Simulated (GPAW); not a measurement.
# S/Co(0001): simulated STM images

What would a tunnelling microscope show on S/Co(0001)?

Calculated with GPAW 26.7.0; GPAW, PAW setups; slab in vacuum, relaxation, in the first sound run; inputs show where later runs differ.

### 1. Set-up

The cell holds 5 atoms: 4 Co and 1 S. Cell: a = 2.510 Å, b = 2.510 Å, c = 24.052 Å, α = 90.0°, β = 90.0°, γ = 60.0°. Vacuum lies along c.

### 2. Relaxation

Forces are removed first; all later runs use this geometry. The lowest 2 atoms are held at bulk positions and keep their forces.

Input file run.py:

```python
import json
import numpy as np
from ase import Atoms
from ase.constraints import FixAtoms
from ase.optimize import BFGS
from gpaw import GPAW, PW

slab = Atoms(
    ['Co', 'Co', 'Co', 'Co', 'S'],
    positions=[
        [2.51000, 1.44915, 8.00000],
        [0.00000, 0.00000, 10.03561],
        [2.51000, 1.44915, 12.07122],
        [0.00000, 0.00000, 14.10683],
        [1.25500, 0.72457, 16.05183]],
    cell=[[2.51, 0.0, 0.0], [1.255, 2.17372, 0.0], [0.0, 0.0, 24.05183]],
    pbc=[True, True, False],
    magmoms=[1.7, 1.7, 1.7, 1.7, 0.0])

slab.calc = GPAW(mode=PW(400), xc='PBE', kpts={'size': (14, 14, 1), 'gamma': True},
                 occupations={'name': 'fermi-dirac', 'width': 0.1}, nbands='160%',
                 convergence={'density': 1e-05}, maxiter=200,
                 poissonsolver={'dipolelayer': 'xy'},
                 symmetry={'tolerance': 1e-3, 'extra_ids': [1, 1, 0, 0, 0]}, txt='slab.txt')
result = {}
slab.set_constraint(FixAtoms([0, 1]))
path = []
opt = BFGS(slab, maxstep=0.2)
opt.attach(lambda: path.append((slab.get_potential_energy(), slab.positions.tolist(), slab.get_forces().tolist())))
result['relaxed'] = bool(opt.run(fmax=0.03, steps=40))
result['path'] = path
energy = slab.get_potential_energy()
fermi = slab.calc.get_fermi_level()
v = slab.calc.get_electrostatic_potential().mean((0, 1)) - fermi
n = slab.calc.get_pseudo_density().mean((0, 1))
L = slab.cell[2, 2]
z = np.arange(len(v)) * L / len(v)
low, high = slab.positions[:, 2].min(), slab.positions[:, 2].max()
below, above = np.interp([low - 5.8, high + 5.8], z, v)
slopes = [np.interp(x, z, np.gradient(v, z)) for x in (low - 5.8, high + 5.8)]
eps = np.array([[slab.calc.get_eigenvalues(k, s) for k in range(len(slab.calc.get_ibz_k_points()))]
                for s in range(slab.calc.get_number_of_spins())]) - fermi
top, bottom = eps[eps < 0].max(), eps[eps > 0].min()
dipole = slab.get_dipole_moment()[2]
print(f'energy {energy:.4f} eV, Fermi level {fermi:.4f} eV, dipole {dipole:.5f} e A')
print(f'potential 5.8 A off the faces, from the Fermi level: lower {below:.4f} eV, upper {above:.4f} eV')
print(f'slope of the potential there: lower {slopes[0]:.5f}, upper {slopes[1]:.5f} eV/A')
print(f'nearest levels on the mesh: {top:.4f} and {bottom:.4f} eV')
print('magnetic moment', round(slab.get_magnetic_moment(), 3))
result.update(energy=energy, fermi=fermi, dipole=dipole, below=below, above=above, slopes=slopes, edges=[top, bottom],
              z=z.tolist(), v=v.tolist(), n=n.tolist(), positions=slab.positions.tolist(),
              forces=slab.get_forces(apply_constraint=False).tolist(), moments=slab.get_magnetic_moments().tolist())
json.dump(result, open('result.json', 'w'))
```

Started as:

```sh
OMP_NUM_THREADS=1 OPENBLAS_NUM_THREADS=1 python run.py
```

What it wrote:

```text
Step          Energy          fmax
BFGS:    0      -34.406482        0.794340
BFGS:    1      -34.421544        0.794144
BFGS:    2      -34.433597        1.540922
BFGS:    3      -34.500762        0.568178
BFGS:    4      -34.521409        0.286165
BFGS:    5      -34.524516        0.205699
BFGS:    6      -34.525173        0.138577
BFGS:    7      -34.525979        0.114895
BFGS:    8      -34.527678        0.131396
BFGS:    9      -34.528770        0.142325
BFGS:   10      -34.529708        0.179495
BFGS:   11      -34.530614        0.180029
BFGS:   12      -34.531880        0.143346
BFGS:   13      -34.533225        0.081989
BFGS:   14      -34.533809        0.037194
BFGS:   15      -34.533898        0.006151
energy -34.4458 eV, Fermi level 2.1694 eV, dipole 0.02631 e A
potential 5.8 A off the faces, from the Fermi level: lower 5.0083 eV, upper 4.1390 eV
slope of the potential there: lower -0.00040, upper 0.00020 eV/A
nearest levels on the mesh: -0.0003 and 0.0241 eV
magnetic moment 6.005
```

It took 66 min on 1 thread of Arm Neoverse V1, shared host; peak memory 0.26 GiB.

The steps of the relaxation:

```csv
step,energy less that of the first step (eV),largest force (eV/Å)
1,0.0000,0.7943
2,-0.0150,0.7941
3,-0.0197,1.5409
4,-0.0932,0.5682
5,-0.1128,0.2862
6,-0.1151,0.2057
7,-0.1160,0.1386
8,-0.1170,0.1149
9,-0.1190,0.1314
10,-0.1201,0.1423
11,-0.1210,0.1795
12,-0.1216,0.1800
13,-0.1225,0.1433
14,-0.1235,0.0820
15,-0.1241,0.0372
16,-0.1242,0.0062
```

The atoms that moved most (Å):

```
atom     dx     dy      dz  length
  S5  0.000  0.000  -0.223   0.223
 Co3  0.000  0.000  -0.019   0.019
 Co4  0.000  0.000   0.017   0.017
```

The relaxed structure:

```xyz
5
Lattice="2.5100 0.0000 0.0000 1.2550 2.1737 0.0000 0.0000 0.0000 24.0518" Properties=species:S:1:pos:R:3
Co    2.5100    1.4491    8.0000
Co    0.0000    0.0000   10.0356
Co    2.5100    1.4491   12.0523
Co    0.0000    0.0000   14.1238
S     1.2550    0.7246   15.8286
```

This step gave:

| Property | Result |
| --- | --- |
| dipole along the normal | 0.02631 e·Å |
| levels nearest the Fermi level on the mesh | -3.16e-4, 0.02409 eV from the Fermi level |
| upper work function | 4.139 eV |
| lower work function | 5.008 eV |
| site moments | 1.814, 1.749, 1.743, 0.8990, -0.003071 μB |
| sum of the site moments | 6.202 μB |

Table of electrostatic potential energy of an electron (without an applied field's), less the Fermi level, planar mean by z:

z (Å), electrostatic potential energy of an electron (without an applied field's), less the Fermi level, planar mean (eV) and a bar from the least value:
```
      0.0        4.6 ##############################
      0.5        5.0 ##############################
      1.0        5.0 ##############################
      1.5        5.0 ##############################
      2.0        5.0 ##############################
      2.5        5.0 ##############################
      3.0        5.0 ##############################
      3.5        5.0 ##############################
      4.0        5.0 ##############################
      4.5        5.0 ##############################
      5.0        5.0 ##############################
      5.5        4.9 ##############################
      6.0        4.7 ##############################
      6.5        3.9 #############################
      7.0        1.1 ###########################
      7.5       -8.8 ##################
      8.0      -23.4 #####
      8.5       -8.8 ##################
      9.0       -0.7 #########################
      9.5       -7.9 ###################
     10.0      -23.6 #####
     10.5      -10.2 #################
     11.0       -1.0 #########################
     11.5       -7.3 ###################
     12.0      -23.4 #####
     12.5      -10.8 ################
     13.0       -0.7 #########################
     13.5       -5.3 #####################
     14.0      -22.3 ######
     14.5      -14.4 #############
     15.0       -5.7 #####################
     15.5      -20.9 #######
     16.0      -29.2 
     16.5       -5.2 #####################
     17.0        2.3 ############################
     17.5        3.8 #############################
     18.0        4.1 #############################
     18.5        4.1 #############################
     19.0        4.1 #############################
     19.5        4.1 #############################
     20.0        4.1 #############################
     20.5        4.1 #############################
     21.0        4.1 #############################
     21.5        4.1 #############################
     22.0        4.1 #############################
     22.5        4.1 #############################
     23.0        4.1 #############################
     23.5        4.1 #############################
```

Pseudo valence density, planar mean against z:

| z (Å) | pseudo valence density, planar mean (e/Å³) |
| --- | --- |
| 0.00 | 0 |
| 0.64 | 0 |
| 1.29 | 0 |
| 1.93 | 0 |
| 2.58 | 3.9e-6 |
| 3.22 | 8.4e-6 |
| 3.87 | 5.1e-5 |
| 4.51 | 2.5e-4 |
| 5.15 | 0.00128 |
| 5.80 | 0.00652 |
| 6.44 | 0.0331 |
| 7.09 | 0.176 |
| 7.73 | 1.17 |
| 8.38 | 0.857 |
| 9.02 | 0.300 |
| 9.66 | 0.864 |
| 10.31 | 1.16 |
| 10.95 | 0.317 |
| 11.60 | 0.686 |
| 12.24 | 1.44 |
| 12.88 | 0.327 |
| 13.53 | 0.495 |
| 14.17 | 1.80 |
| 14.82 | 0.539 |
| 15.46 | 0.690 |
| 16.11 | 0.658 |
| 16.75 | 0.233 |
| 17.39 | 0.0301 |
| 18.04 | 0.00356 |
| 18.68 | 4.5e-4 |
| 19.33 | 6.0e-5 |
| 19.97 | 9.1e-6 |
| 20.62 | 2.2e-6 |
| 21.26 | 0 |
| 21.90 | 0 |
| 22.55 | 0 |
| 23.19 | 0 |
| 23.84 | 0 |

Site moment by atom:

```
atom  site moment (μB)
 Co1              1.81
 Co2              1.75
 Co3              1.74
 Co4              0.90
  S5              0.00
```

The relaxation lowered the energy of the cell by 0.124 eV (energies extrapolated to zero smearing; the optimiser's log prints free energies). The largest force left on a free atom is 0.0062 eV/Å.

### 3. Plane waves, PBE

The work function is the vacuum plateau of the electrostatic potential less the Fermi level; a dipole layer lets the two faces have plateaus of their own.

This step: GPAW, PAW setups; slab in vacuum (GPAW 26.7.0).

run.py: that of step 2 with these lines changed.

```diff
@@ -3,4 +3,3 @@
 from ase import Atoms
-from ase.constraints import FixAtoms
-from ase.optimize import BFGS
+from ase.dft.stm import STM
 from gpaw import GPAW, PW
@@ -12,5 +11,5 @@
         [0.00000, 0.00000, 10.03561],
-        [2.51000, 1.44915, 12.07122],
-        [0.00000, 0.00000, 14.10683],
-        [1.25500, 0.72457, 16.05183]],
+        [2.51000, 1.44915, 12.05234],
+        [-0.00000, -0.00000, 14.12380],
+        [1.25500, 0.72457, 15.82855]],
     cell=[[2.51, 0.0, 0.0], [1.255, 2.17372, 0.0], [0.0, 0.0, 24.05183]],
@@ -23,10 +22,4 @@
                  poissonsolver={'dipolelayer': 'xy'},
-                 symmetry={'tolerance': 1e-3, 'extra_ids': [1, 1, 0, 0, 0]}, txt='slab.txt')
+                 symmetry={'tolerance': 1e-3}, txt='slab.txt')
 result = {}
-slab.set_constraint(FixAtoms([0, 1]))
-path = []
-opt = BFGS(slab, maxstep=0.2)
-opt.attach(lambda: path.append((slab.get_potential_energy(), slab.positions.tolist(), slab.get_forces().tolist())))
-result['relaxed'] = bool(opt.run(fmax=0.03, steps=40))
-result['path'] = path
 energy = slab.get_potential_energy()
@@ -52,2 +45,16 @@
               forces=slab.get_forces(apply_constraint=False).tolist(), moments=slab.get_magnetic_moments().tolist())
+
+# Images need the states of the whole zone, up to time reversal
+slab.calc = slab.calc.fixed_density(symmetry={'point_group': False}, txt='states.txt', nbands='280%',
+                                    convergence={'bands': 'CBM+2.3'})
+stm = STM(slab)
+result['stm'] = []
+for bias in [-1.5, 2.0]:
+    height = high + 3.5
+    current = stm.get_averaged_current(bias, height)
+    x, y, h = stm.scan(bias, current)
+    i, f = divmod(height / L * stm.ldos.shape[2], 1)
+    I = abs((1 - f) * stm.ldos[:, :, int(i)] + f * stm.ldos[:, :, int(i) + 1])
+    print(f'bias {bias} V: mean current at 3.5 A {current:.4e}, corrugation {np.ptp(h):.4f} A')
+    result['stm'].append(dict(bias=bias, current=current, h=(h - high).tolist(), I=I.tolist()))
 json.dump(result, open('result.json', 'w'))
```

What it wrote:

```text
energy -34.4458 eV, Fermi level 2.1693 eV, dipole 0.02630 e A
potential 5.8 A off the faces, from the Fermi level: lower 5.0082 eV, upper 4.1392 eV
slope of the potential there: lower -0.00039, upper 0.00019 eV/A
nearest levels on the mesh: -0.0003 and 0.0241 eV
magnetic moment 6.005
bias -1.5 V: mean current at 3.5 A 1.7281e-05, corrugation 0.0427 A
bias 2.0 V: mean current at 3.5 A 9.3303e-05, corrugation 0.0407 A
```

Elapsed: 13 min, on 1 thread; peak memory 0.87 GiB.

Numbers from this step:

- dipole along the normal: 0.02630 e·Å
- levels nearest the Fermi level on the mesh: -3.09e-4, 0.02410 eV from the Fermi level
- site moments: 1.814, 1.749, 1.743, 0.8990, -0.003070 μB
- corrugation -1.5: 0.04267 Å
- corrugation 2: 0.04073 Å

The electrostatic potential energy of an electron (without an applied field's), less the Fermi level, planar mean oscillates, so the rows of the table below give means over windows of 2.04 Å about each position, cut where the curve ends. Its maxima inside the range that stand out by 2 % of the span (Å: eV): 9.0: -0.697, 11.1: -0.871, 13.1: -0.435, 14.9: -5.48. Its minima: 8.1: -23.5, 10.0: -23.6, 12.0: -23.8, 14.2: -24.0, 15.8: -33.8.

Table of electrostatic potential energy of an electron (without an applied field's), less the Fermi level, planar mean by z; means over each step:

```
z (Å)  electrostatic potential energy of an electron (without an applied field's), less the Fermi level, planar mean (eV)
 1.02                                                                                                                4.97
 3.06                                                                                                                5.01
 5.10                                                                                                                4.93
 7.14                                                                                                               -5.28
 9.18                                                                                                               -10.4
11.22                                                                                                               -10.7
13.26                                                                                                               -10.1
15.30                                                                                                               -17.3
17.34                                                                                                                1.63
19.38                                                                                                                4.13
21.42                                                                                                                4.14
23.46                                                                                                                4.17
```

Pseudo valence density, planar mean against z:

z (Å), pseudo valence density, planar mean (e/Å³) and a bar from the least value:
```
     0.00       0.00 
     0.64       0.00 
     1.29       0.00 
     1.93       0.00 
     2.58       0.00 
     3.22       0.00 
     3.87       0.00 
     4.51       0.00 
     5.15       0.00 
     5.80       0.01 
     6.44       0.03 #
     7.09       0.18 ###
     7.73       1.17 ####################
     8.38       0.86 ##############
     9.02       0.30 #####
     9.66       0.86 ##############
    10.31       1.16 ###################
    10.95       0.32 #####
    11.60       0.69 ###########
    12.24       1.44 ########################
    12.88       0.33 #####
    13.53       0.50 ########
    14.17       1.80 ##############################
    14.82       0.54 #########
    15.46       0.69 ############
    16.11       0.66 ###########
    16.75       0.23 ####
    17.39       0.03 #
    18.04       0.00 
    18.68       0.00 
    19.33       0.00 
    19.97       0.00 
    20.62       0.00 
    21.26       0.00 
    21.90       0.00 
    22.55       0.00 
    23.19       0.00 
    23.84       0.00
```

Tip height over the top atom over a1 and a2. Sample bias -1.5 V, constant current at the mean current 3.5 Å over the top atom.

Ten even steps from '0' (3.488 Å) to '9' (3.531 Å):
```
777632112367
666643454346
333333588533
111112489842
000000158851
000100014541
000220002332
100222001343
310122101366
631000001367
763100001367
676310001367
```
Columns: a1 from 0 to 0.917; rows upwards: a2 from 0 to 0.917.

Local density of states summed over the bias window over a1 and a2. Sample bias -1.5 V, constant height 3.5 Å over the top atom.

Ten even steps from '_' (1.66 × 1e-5 arbitrary) to '@' (1.87 × 1e-5 arbitrary):
```
****##++--::::::::--++##
******++======++======++
==----==--==++####++==--
..........::==##@@##==::
____________::++####++::
______..______::==++==::
____..::::..____::====::
..____::--::____..--==--
==..__..::::..__..==++++
**--..____..____..--**##
****--..________..--****
******==..______..==****
```
Columns: a1 from 0 to 0.917; rows upwards: a2 from 0 to 0.917.

Tip height over the top atom over a1 and a2. Sample bias 2 V, constant current at the mean current 3.5 Å over the top atom.

Ten even steps from '0' (3.483 Å) to '9' (3.524 Å):
```
997432112347
777421000124
566531000013
355532000002
256652100001
247774210001
247997422112
357999753323
556799765544
765677765677
976554455679
997532223579
```
Columns: a1 from 0 to 0.917; rows upwards: a2 from 0 to 0.917.

Local density of states summed over the bias window over a1 and a2. Sample bias 2 V, constant height 3.5 Å over the top atom.

Ten even steps from '_' (8.93 × 1e-5 arbitrary) to '@' (9.75 × 1e-5 arbitrary):
```
@@@@##++--::....::--++##
######++--..______..--++
++****++--..________..--
==++**++==::__________::
--++****++--..________..
::++######++::..______..
--++##%%%%##++--::....::
==++##%%@@%%##++==------
++++**##%%%%##**++++++++
##******######******####
@@##**++++++++++++**##@@
@@@@##++==--::--==++##@@
```
Columns: a1 from 0 to 0.917; rows upwards: a2 from 0 to 0.917.

Force by atom:

```csv
atom,x (eV/Å),y (eV/Å),z (eV/Å),size
Co1,0.000,0.000,0.328,0.328
Co2,0.000,0.000,-0.332,0.332
Co3,0.000,0.000,0.003,0.003
Co4,0.000,0.000,-0.005,0.005
S5,0.000,0.000,0.007,0.007
```

The potential is flat to 3.9e-4 eV/Å where it is read, so the vacuum is wide enough.

### 4. Outcome

| Property | Result |
| --- | --- |
| work function, upper and lower face | 4.139 and 5.008 eV |
| dipole along the normal | 0.0263 e Å |
| corrugation at -1.5 V | 0.0427 Å |
| corrugation at 2 V | 0.0407 Å |

In words: In GPAW's constant-current maps the tip height varies by under 0.05 Å at every bias shown (0.043 Å at most), which is near the numerical ripple of the maps: an s-wave tip would see an almost flat surface. Negative sample bias images filled states, positive bias empty ones. The two faces differ by 0.87 eV, the step that the slab's dipole makes (e p/(ε0 A) gives 0.87 eV), so the dipole layer is needed. The images are of Tersoff-Hamann type: an s-wave tip, no tip-sample forces, heights closer than in a microscope. The cell of 5.46 Å² holds one S, started on one chosen site; other sites and coverages weren't tried. One magnetic start was tried; another order may lie lower. The in-plane lattice was kept as typed, which isn't the functional's own and leaves some strain; spin-orbit coupling and temperature are left out.

[Logs are printed without paths, hosts, clocks, repeated set-up lines and the standing remarks that a program may print on its own settings, such as how far it seeks lower states.]

[Hosts, paths, dates, database ids (printed as entryN), source tags and the programs' standing remarks are cut or masked in the printed files.]
